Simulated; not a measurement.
# 2H-LaCl2 monolayer in a perpendicular field, part 3 of 3

What dipole does a perpendicular field induce in the 2H-LaCl2 monolayer, and does the gap follow? A positive field points along +c.

Plane-wave DFT, PBE-D3(BJ), built-in PAW (set soft_1); PAW set soft_1.

So far, gap along the path (eV): step 3 (atoms held, field 0) 0.720; step 4 (field 0.1 V/Å) 0.720.

### Step 5. Single point, field -0.1 V/Å

Contents of input.yaml:

```yaml
crystal:
  lattice:
    - [3.9925570594, 0.0, 0.0]
    - [-1.9962785297, 3.4576558395, 0.0]
    - [0.0, 0.0, 21.5410115192]
  atoms:
    - { symbol: Cl, position: [0.3333333333, 0.6666666667, 0.4178076778], spin: 0.02 }
    - { symbol: La, position: [0.0, 0.0, 0.5], spin: 0.33 }
    - { symbol: Cl, position: [0.3333333333, 0.6666666667, 0.5821923222], spin: 0.02 }
magnetization:
  spin_polarized: true
kpoints:
  mp_grid: { grid: [12, 12, 1] }
  band_path:
    path: [[0, 0, 0], [0.5, 0, 0], [0.33333333, 0.33333333, 0], [0, 0, 0]]
    npoints: 16
hamiltonian:
  xc: pbe
  dispersion: d3bj
  pseudopotentials: { kind: paw, paw: { folder: soft_1 } }
scf:
  occupations: { method: fermi_dirac, width: 0.02585 }
  convergence: { dr2_threshold: 1.0e-10 }
efield:
  axis: 3
  dipole_correction: true
  ramp_position: 0.9406
  ramp_width: 0.1188
  amplitude: -0.1
output:
  write_potential: true
  write_density: true
  volumetric_format: npy
```

Started as:

```
dft run input.yaml --threads 2 --pin off --max-ram 3072MiB --backend cpu --events-out ev --progress --plain --runs-dir out
```

Numbers of over 12 decimals in the logs are rounded to 6 here.

Output:

```text
[...]
Crystal: 3 atoms, lattice volume = 297.371 Å³
Basis set: ecut = 420 eV, 5831 PW (Γ)
Bands: 17, of which v1, the nominal top of the filled ones, is band 13 counted from 1 (12 counted from 0)
Symmetry: 6 space group operations
k-points: 19 of 144 (time reversal used)
[...]
Starting moments: Σ|m| = 0.37 μB on 3 of 3 sites
[...]
k-point 0 ↑: bands = [... 9 lower, -5.4122, -5.4122, -5.1778, -0.9820, 0.3372, 0.4970, 0.4970, 0.6680]
  k-point 1 ↑: bands = [... 9 lower, -5.5074, -5.4368, -5.1060, -0.9773, 0.3556, 0.4658, 0.4767, 0.6253]
  k-point 2 ↑: bands = [... 9 lower, -5.5407, -5.4283, -5.0520, -1.0324, 0.3868, 0.4136, 0.4984, 0.5597]
  k-point 18 ↓: bands = [... 9 lower, -5.6333, -5.3652, -5.3200, 0.2884, 0.4680, 0.5851, 0.5950, 0.7358]
[key lines of the parts left out:]
SCF converged after 14 iterations
Magnetization: 1.0000 μB (13.0000 up, 12.0000 down)
Free energy (F): -8416.148768 eV
Fermi energy:    -0.489844 eV
Dipole field:    D = -0.021031 V/Å  (p = -0.034562 e·Å, saw-weighted, corrected)
```

Run time: 28 s. Hardware: 2 threads of Arm Neoverse V1, shared host; peak memory 0.59 GiB; 54 s of CPU time.

The dipole is -0.0346 e·Å, and the gap 0.720 eV.

### Step 6. Response, atoms held

This step: plane-wave DFT, PBE-D3(BJ), built-in PAW (set soft_1); response to a field along the normal, atoms held; PAW set soft_1.

The dipoles give the slope, and the difference of two potentials shows where the field is screened.

Numbers from this step:

```
equivalent conductor thickness p/(ε₀AE) : 4.530 Å
distance between the outer atoms        : 3.541 Å
```

The dipole of the cell by applied field:

```
applied field (V/Å)  dipole of the cell (e·Å)
            -0.1000                   -0.0346
             0.0000                         0
             0.1000                    0.0346
```

The total moment stays at 1 μB for applied field from -0.1 to 0.1 V/Å.

Local field over the applied field, running mean. From the potentials at -0.1 and 0.1 V/Å; running mean over 2.5 Å. Local field over applied field against z:

```
z (Å)  local field over applied field
 4.04                           1.000
 4.34                           1.000
 4.79                           0.999
 5.09                           0.999
 5.53                           0.995
 5.83                           0.991
 6.28                           0.974
 6.58                           0.949
 6.88                           0.908
 7.33                           0.808
 7.63                           0.723
 8.08                           0.583
 8.38                           0.489
 8.83                           0.359
 9.13                           0.286
 9.42                           0.227
 9.87                           0.176
10.17                           0.164
10.62                           0.160
10.92                           0.160
11.37                           0.164
11.67                           0.176
12.12                           0.227
12.42                           0.286
12.72                           0.359
13.16                           0.489
13.46                           0.583
13.91                           0.723
14.21                           0.808
14.66                           0.908
14.96                           0.949
15.26                           0.974
15.71                           0.991
16.01                           0.995
16.45                           0.999
16.75                           0.999
17.20                           1.000
17.50                           1.000
```

Electrons, planar mean, per unit field. The induced electron density by z:

```
z (Å)  induced electron density (e/Å³ per V/Å)
  4.5                                   1.3e-6
  5.0                                   4.5e-6
  5.5                                   1.6e-5
  6.0                                   5.5e-5
  6.5                                   1.9e-4
  7.0                                   5.8e-4
  7.5                                  0.00159
  8.0                                  0.00312
  8.5                                  0.00258
  9.0                                   9.2e-4
  9.5                                   1.1e-4
 10.0                                  -7.5e-5
 10.5                                   7.5e-4
 11.0                                  -7.0e-4
 11.5                                   1.5e-5
 12.0                                  -3.0e-5
 12.5                                  -8.6e-4
 13.0                                 -0.00241
 13.5                                 -0.00322
 14.0                                 -0.00171
 14.5                                  -6.3e-4
 15.0                                  -2.1e-4
 15.5                                  -6.2e-5
 16.0                                  -1.7e-5
 16.5                                  -4.9e-6
 17.0                                  -1.4e-6
 17.5                                  -4.2e-7
```

By hand: between -0.1 and 0.1 V/Å the dipole changes by 0.06912 e·Å, a slope of 0.3456 e·Å²/V. A perfect conductor of thickness t has p = ε₀AEt, so t = 180.95 × 0.3456 / 13.805 = 4.53 Å (e/ε₀ = 180.95 V·Å, A in Å²).

The induced dipole is that of a conductor 4.53 Å thick.

### Step 7. Summary of results

* gap without field: 0.720 eV
* ionisation energy, upper face: 4.27 eV
* electron affinity, upper face: 3.55 eV
* equivalent conductor thickness, atoms held: 4.53 Å

What this shows: The induced dipole equals that of a perfect conductor 4.53 Å thick, while the outer atoms lie 3.54 Å apart; an out-of-plane ε follows only once a thickness t is chosen, by 1 − 1/ε = 4.53 Å / t. The gap stays within 0.01 eV of 0.72 eV over the fields run, up to 0.1 V/Å in size. Semilocal functionals give gaps that are too small, and excitons are not included. The magnetic order is the one reached from the typed start; other orders were not compared. Spin-orbit coupling is left out, which matters for the bands of elements this heavy.

[Logs are printed without paths, hosts, clocks, repeated set-up lines and the standing remarks that a program may print on its own settings, such as how far it seeks lower states.]

[Hosts, paths, dates, database ids (printed as entryN), source tags and the programs' standing remarks are cut or masked in the printed files.]

[Maps of the electrostatic potential energy from the program leave out the sawtooth potential of an applied field or a dipole correction, so their vacuum need not be flat; planar profiles and work functions include it.]
